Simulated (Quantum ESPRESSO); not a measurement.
A self-consistent single point of a sheet of PtS2 (3 atoms in the cell) with Quantum ESPRESSO.

Level of theory: PBE, SSSP 1.1.2 efficiency (PBE) pseudopotentials (plane waves; Quantum ESPRESSO).

The change in words: atoms moved at random. Reference geometry:
```
PtS2
1.0
    3.35403     0.00000     0.00000
   -1.67701     2.90467     0.00000
    0.00000     0.00000    16.79262
Pt S
1 2
Cartesian
  0.00000   0.00000   8.39631
  0.00000   1.93645   9.79262
  1.67701   0.96822   7.00001
```

Reference input (self-consistent single point, DFT, PBE, plane waves, SSSP 1.1.2 efficiency (PBE) pseudopotentials): ecutwfc = 40 Ry; ecutrho = 320 Ry; occupations = smearing; smearing = fd; degauss = 0.0073499 Ry; potentials = {Pt: pt_pbe_v1.4.uspp.F.UPF, S: s_pbe_v1.4.uspp.F.UPF}; K_POINTS = automatic 11 11 1 0 0 0; conv_thr = 1e-10 Ry; mixing_beta = 0.3. This run's input differs from it in these lines:

```diff
@@ -26,9 +26,9 @@
 CELL_PARAMETERS angstrom
-   3.3540250838     0.0000000000     0.0000000000
-  -1.6770125419     2.9046709275     0.0000000000
+   3.3540250000     0.0000000000     0.0000000000
+  -1.6770130000     2.9046710000     0.0000000000
    0.0000000000     0.0000000000    16.7926240000
 ATOMIC_POSITIONS angstrom
-Pt    0.0000000000    0.0000000000    8.3963120000
-S     0.0000000000    1.9364472850    9.7926186856
-S     1.6770125419    0.9682236425    7.0000053144
+Pt   -0.0188328446   -0.0334327632    8.3799056064
+S     0.0391679670    1.9576959699    9.8132232352
+S     1.6566768777    0.9804077933    6.9958239510
 K_POINTS automatic
```

Log, with long lists cut:

```
     Self-consistent Calculation

     iteration #  1     ecut=    40.00 Ry     beta= 0.30

     negative rho (up, down):  1.795E-01 0.000E+00

     total energy              =    -258.44819443 Ry
     estimated scf accuracy    <       2.01594134 Ry

     iteration #  2     ecut=    40.00 Ry     beta= 0.30

     negative rho (up, down):  1.793E-01 0.000E+00

     total energy              =    -258.89067115 Ry
     estimated scf accuracy    <       0.42781751 Ry

     iteration #  3     ecut=    40.00 Ry     beta= 0.30

     negative rho (up, down):  1.784E-01 0.000E+00

     total energy              =    -258.92959293 Ry
     estimated scf accuracy    <       0.08292983 Ry

   [... 13 blocks of this kind left out ...]

     iteration # 17     ecut=    40.00 Ry     beta= 0.30

     negative rho (up, down):  1.754E-01 0.000E+00

     total energy              =    -258.94391747 Ry
     estimated scf accuracy    <          2.7E-10 Ry

     iteration # 18     ecut=    40.00 Ry     beta= 0.30

     negative rho (up, down):  1.754E-01 0.000E+00
     End of self-consistent calculation

     the Fermi energy is     0.1659 ev

!    total energy              =    -258.94391747 Ry
     estimated scf accuracy    <          6.0E-11 Ry
     smearing contrib. (-TS)   =      -0.00005438 Ry
     internal energy E=F+TS    =    -258.94386310 Ry

     convergence has been achieved in  18 iterations

     negative rho (up, down):  1.754E-01 0.000E+00

     Forces acting on atoms (cartesian axes, Ry/au):

     atom    1 type  1   force =     0.02042605    0.03570125    0.01322292
     atom    2 type  2   force =    -0.02055279   -0.01834412   -0.02959271
     atom    3 type  2   force =     0.00012674   -0.01735714    0.01636979

     Total force =     0.063801     Total SCF correction =     0.000035

     negative rho (up, down):  1.754E-01 0.000E+00
          total   stress  (Ry/bohr**3)                   (kbar)     P=       15.94
   0.00022339   0.00002706  -0.00005065           32.86        3.98       -7.45
   0.00002706   0.00022016  -0.00000388            3.98       32.39       -0.57
  -0.00005065  -0.00000388  -0.00011853           -7.45       -0.57      -17.44

   JOB DONE.
```

The run converged in 18 iterations. Against the reference run the free energy rises by 18.9 meV/atom, the largest force goes from 0.490 to 1.111 eV/Å and the gap on the mesh goes from 1.435 to 1.271 eV.

The starting cell was generated: these elements placed on a structure prototype, without a prior relaxation; it need not be a known phase or ordering of this composition. Its lattice was rescaled in the plane by a random factor within 2.5 % of one. For this run, on top of that: atoms moved at random. Spin-orbit coupling is off. Forces in this geometry exceed 1 eV/Å.

Cost on one core of a shared machine: roughly 3 min.
